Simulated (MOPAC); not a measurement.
Input file for MOPAC: PM6 on SiF, 2S+1 = 2, a point of a bond scan (R = 2.428 Å).

```
PM6 1SCF PRECISE CHARGE=0 UHF MS=0.5 THREADS=1
FSi

Si    -0.00000000 1    -0.00000000 1    -0.63347173 1
F      0.00000000 1     0.00000000 1     1.79483657 1
```

Output:

```
*******************************************************************************
 **                                                                           **
 **                              MOPAC v23.2.5                                **
 **                                                                           **
 *******************************************************************************
 ** MOPAC's Digital Object Identifier: https://doi.org/10.5281/zenodo.6511958 **
 **                                                                           **
 ** Please cite the open-source release paper for use of this MOPAC version:  **
 ** J. E. Moussa and J. J. P. Stewart (2026)                                  **
 ** MOPAC: An open-source semiempirical molecular orbital program             **
 ** J. Open Source Softw., 11(119), 8025, https://doi.org/10.21105/joss.08025 **
 *******************************************************************************

                              PM6 CALCULATION RESULTS

 *******************************************************************************
 *  PM6        - The PM6 Hamiltonian to be used
 *  UHF        - UNRESTRICTED HARTREE-FOCK CALCULATION
 *
 *
 *
 *                 CHARGE ON SYSTEM = 0
 *
 *
 *
 *  MS=        - IN MECI, MAGNETIC COMPONENT OF SPIN =  0.5
 *  PRECISE    - TIGHTER CRITERIA TO BE USED
 *  1SCF       - DO 1 SCF AND THEN STOP
 *  THREADS=1  - MULTI-THREADING NOT USED
 *  T=         - A TIME OF 172800.0 SECONDS REQUESTED
 *  DUMP=N     - RESTART FILE WRITTEN EVERY 7200.0 SECONDS REQUESTED
 *******************************************************************************
PM6 1SCF PRECISE CHARGE=0 UHF MS=0.5 THREADS=1
 FSi

   ATOM   CHEMICAL          X               Y               Z
  NUMBER   SYMBOL      (ANGSTROMS)     (ANGSTROMS)     (ANGSTROMS)

     1      Si         -0.00000000  *  -0.00000000  *  -0.63347173  *
     2       F          0.00000000  *   0.00000000  *   1.79483657  *



          CARTESIAN COORDINATES

    NO.       ATOM           X           Y           Z

     1        Si         -0.0000     -0.0000     -0.6335
     2         F          0.0000      0.0000      1.7948

 General Reference for PM6:
 "Optimization of Parameters for Semiempirical Methods V: Modification of NDDO Approximations
 and Application to 70 Elements", J. J. P. Stewart, J. Mol. Mod., 13, 1173-1213 (2007)
 URL: https://link.springer.com/article/10.1007/s00894-007-0233-4

           Empirical Formula: Si F  =     2 atoms



      MOLECULAR POINT GROUP   :   C*v


          UHF CALCULATION, NO. OF ALPHA ELECTRONS =    6
                           NO. OF BETA  ELECTRONS =    5

 -------------------------------------------------------------------------------
 PM6 1SCF PRECISE CHARGE=0 UHF MS=0.5 THREADS=1
 FSi



     1SCF WAS SPECIFIED, SO BFGS WAS NOT USED
     SCF FIELD WAS ACHIEVED


                              PM6 CALCULATION
                                                       MOPAC v23.2.5 Linux




          FINAL HEAT OF FORMATION =         59.48516 KCAL/MOL =     248.88592 KJ/MOL


          COSMO AREA              =         90.20 SQUARE ANGSTROMS
          COSMO VOLUME            =         75.61 CUBIC ANGSTROMS

          IONIZATION POTENTIAL    =          7.312591 EV
          ALPHA SOMO LUMO (EV)    =         -7.313 -2.689
          BETA  SOMO LUMO (EV)    =        -10.254 -2.479
          NO. OF ALPHA ELECTRONS  =          6
          NO. OF BETA  ELECTRONS  =          5
          MOLECULAR WEIGHT        =         47.0839         POINT GROUP:  C*v

          MOLECULAR DIMENSIONS (Angstroms)

            Atom       Atom       Distance
            F     2   Si     1     2.42831
            F     2   Si     1     0.00000
           Si     1    F     2     0.00000


          SCF CALCULATIONS        =          1





   ATOM   CHEMICAL          X               Y               Z
  NUMBER   SYMBOL      (ANGSTROMS)     (ANGSTROMS)     (ANGSTROMS)

     1      Si         -0.00000000  *  -0.00000000  *  -0.63347173  *
     2       F          0.00000000  *   0.00000000  *   1.79483657  *

                             CARTESIAN COORDINATES

   1   Si       -0.000000000    -0.000000000    -0.633471730
   2    F        0.000000000     0.000000000     1.794836570


           Empirical Formula: Si F  =     2 atoms



      MOLECULAR POINT GROUP   :   C*v


          ALPHA EIGENVALUES
 -34.73933 -14.23675 -11.99851 -11.91374 -10.35355  -7.31259  -2.68940  -1.53857
   1.11196   1.11319   1.32781   1.39312   1.61029


           BETA EIGENVALUES
 -34.76205 -12.96395 -11.93446 -11.89828 -10.25440  -2.47863  -2.06713  -1.35133
   1.37830   1.38179   1.45560   1.68409   1.83315


              NET ATOMIC CHARGES AND DIPOLE CONTRIBUTIONS

  ATOM NO.   TYPE          CHARGE      No. of ELECS.   s-Pop       p-Pop       d-Pop
    1         Si           0.616504        3.3835     1.97980     1.35667     0.04702
    2          F          -0.616504        7.6165     1.99036     5.62614
 DIPOLE           X         Y         Z       TOTAL
 POINT-CHG.     0.000     0.000    -7.191     7.191
 HYBRID        -0.000     0.000     1.182     1.182
 SUM           -0.000     0.000    -6.008     6.008


          ATOMIC ORBITAL ELECTRON POPULATIONS

     Atom    s        px        py        pz      x^2-y^2     xz        z^2       yz        xy
    1 Si   1.97980   0.98527   0.01802   0.35338   0.00009   0.02369   0.02190   0.00134   0.00000
    2  F   1.99036   1.99104   1.98064   1.65446


                    (SZ)    =    0.500000
                    (S**2)  =    0.750893


          ATOMIC ORBITAL SPIN POPULATIONS

    Atom   Total    s     px     py     pz   x^2-y^2  xz     z^2    yz     xy
         Atomic
    1 Si  1.0094  0.003  0.971  0.001  0.012  0.000  0.022  0.001 -0.000  0.000
    2  F -0.0094  0.000  0.007 -0.001 -0.016

 **********************
 *                    *
 * JOB ENDED NORMALLY *
 *                    *
 **********************




 == MOPAC DONE ==
```

The run finished.

Cost: roughly 0.020 core-seconds.
